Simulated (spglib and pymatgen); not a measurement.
## ErHO$_{2}$: a form to analyse

The cell below is in an arbitrary setting: basis, origin, orientation and order of atoms are not standard.

```yaml
crystal:
  lattice:
    - [4.25772, 0.00000, 0.00000]
    - [-1.94170, 3.57666, 5.54814]
    - [-1.94170, 0.00000, 5.54814]
  atoms:
    - { symbol: Er, position: [0.58670, 0.38902, 0.49259] }
    - { symbol: Er, position: [0.25366, 0.88902, 0.37071] }
    - { symbol: H, position: [0.90537, 0.88902, 0.76416] }
    - { symbol: H, position: [0.93499, 0.38902, 0.09914] }
    - { symbol: O, position: [0.15368, 0.38902, 0.62967] }
    - { symbol: O, position: [0.68668, 0.88902, 0.23363] }
    - { symbol: O, position: [0.16927, 0.38902, 0.11924] }
    - { symbol: O, position: [0.67109, 0.88902, 0.74406] }
```

Question: Reduce this cell to its standard setting and name the space group.

Answer: Monoclinic, point group 2/m, Pearson symbol mP8; the primitive cell holds 8 atoms. Sites, in one of the equivalent choices of origin:

Space group P2₁/m (No. 11); a = 4.2577 Å, b = 3.5767 Å, c = 5.8781 Å, α = 90.00°, β = 109.29°, γ = 90.00°

| atom | site | symmetry | x | y | z |
|---|---|---|---|---|---|
| Er | 2e | m | 0.8335 | 0.2500 | 0.1891 |
| H | 2e | m | 0.4852 | 0.2500 | 0.5825 |
| O | 2e | m | 0.2665 | 0.2500 | 0.0520 |
| O | 2e | m | 0.2509 | 0.2500 | 0.5624 |

The structure is the DFT-relaxed one (GGA, GGA+U or r2SCAN) of Materials Project entry mp-504801. By spglib and pymatgen, symprec 0.01 Å.
